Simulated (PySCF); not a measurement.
Gas-phase reaction: 5 CH3SiH3 + 2 C4H10 (n-butane) + 2 C ⇌ 5 (CH3)3SiH

Energies from PySCF, thermal terms from the rigid-rotor harmonic-oscillator model, ideal gas at 1 bar. † marks an energy on the PBE0/def2-TZVP geometry and frequencies. MP2 freezes the core. Open shells (unrestricted): C (multiplicity 3); the rest are closed-shell singlets. Spin-orbit splitting is ignored; it lowers the true energy and changes the entropy of C. B3LYP is the form with VWN-RPA correlation. MP2 isn't extrapolated to the basis-set limit.

```tsv
level	ΔH°(298 K), kJ
B3LYP/def2-TZVP†	-1720
HF/def2-TZVP†	(withheld)
MP2/def2-SVP†	(withheld)
LDA/def2-TZVP†	(withheld)
ωB97M-V/def2-TZVP†	-1810
ωB97X-V/def2-TZVP†	-1786
```

Task: Some entries are withheld; supply them.

Result: 
- HF/def2-TZVP†, ΔH°(298 K), kJ: -1309
- MP2/def2-SVP†, ΔH°(298 K), kJ: -1710
- LDA/def2-TZVP†, ΔH°(298 K), kJ: -2074
